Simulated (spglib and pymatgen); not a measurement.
Space group Fm-3m (No. 225); a = b = c = 9.8603 Å, α = β = γ = 90.00°

| atom | site | symmetry | x | y | z |
|---|---|---|---|---|---|
| Co | 32f | .3m | 0.1260 | 0.1260 | 0.1260 |
| Ru | 4b | m-3m | 0.5000 | 0.5000 | 0.5000 |
| S | 8c | -43m | 0.2500 | 0.2500 | 0.2500 |
| S | 24e | 4m.m | 0.0000 | 0.0000 | 0.2596 |

### Question
List the strongest reflections for Fe Kα radiation (λ = 1.93735 Å).

### Answer
Simulated powder pattern, Fe Kα, λ = 1.93735 Å (kinematic, ideal powder, no thermal factors, no anomalous dispersion; the 30 strongest lines at most, above 1 %, up to 2θ = 90°):

| 2θ (°) | d (Å) | I/Imax (%) | hkl |
|---|---|---|---|
| 19.59 | 5.693 | 7.6 | (111) |
| 22.66 | 4.930 | 11 | (200) |
| 32.27 | 3.486 | 11 | (220) |
| 38.03 | 2.973 | 100 | (311) |
| 39.79 | 2.846 | 10 | (222) |
| 46.28 | 2.465 | 3.4 | (400) |
| 50.71 | 2.262 | 5.4 | (331) |
| 52.12 | 2.205 | 6.2 | (420) |
| 57.54 | 2.013 | 4.2 | (422) |
| 61.39 | 1.898 | 36 | (511)+(333) |
| 67.52 | 1.743 | 88 | (440) |
| 71.07 | 1.667 | 1.3 | (531) |
| 72.23 | 1.643 | 2.6 | (442)+(600) |
| 76.83 | 1.559 | 2.0 | (620) |
| 80.21 | 1.504 | 12 | (533) |
| 81.33 | 1.486 | 3.0 | (622) |
| 89.11 | 1.381 | 1.0 | (711)+(551) |

Structure: Materials Project mp-1181796, relaxed with DFT. By spglib and pymatgen, symprec 0.01 Å.
